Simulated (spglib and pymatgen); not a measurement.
Space group P-62m (No. 189); a = 7.2193 Å, b = 7.2193 Å, c = 4.0750 Å, α = 90.00°, β = 90.00°, γ = 120.00°

```tsv
atom	site	symmetry	x	y	z
Nd	3g	m2m	0.4181	0.4181	0.5000
Al	3f	m2m	0.0000	0.2256	0.0000
Cu	2c	-6..	0.3333	0.6667	0.0000
Cu	1b	-62m	0.0000	0.0000	0.5000
```

Problem. List the strongest reflections for Co Kα radiation (λ = 1.79026 Å).

Solution. Simulated powder pattern, Co Kα, λ = 1.79026 Å (kinematic, ideal powder, no thermal factors, no anomalous dispersion; the 30 strongest lines at most, above 1 %, up to 2θ = 90°):

```csv
2θ (°),I/Imax (%),hkl
16.46,11,(1 0 -1 0)
25.38,23,(0001)
28.72,32,(1 1 -2 0)
33.28,33,(2 0 -2 0)
38.69,91,(1 1 -2 1)
42.31,100,(2 0 -2 1)
44.52,30,(2 1 -3 0)
50.87,17,(3 0 -3 0)
51.94,17,(2 1 -3 1)
52.12,23,(0002)
55.04,1.2,(1 0 -1 2)
59.47,8.0,(2 2 -4 0)
60.59,8.2,(1 1 -2 2)
62.16,22,(3 1 -4 0)
63.26,11,(2 0 -2 2)
65.70,1.3,(2 2 -4 1)
68.25,32,(3 1 -4 1)
70.91,16,(2 1 -3 2)
75.82,10,(3 0 -3 2)
77.23,2.6,(3 2 -5 0)
82.01,3.3,(4 1 -5 0)
82.45,1.0,(0003)
82.84,18,(3 2 -5 1)
82.99,6.1,(2 2 -4 2)
85.35,19,(3 1 -4 2)
87.56,6.9,(4 1 -5 1)
89.52,9.2,(1 1 -2 3)
```

Coordinates from mp-1080560 of the Materials Project (computed, not measured). Analysis: spglib and pymatgen, 0.01 Å.
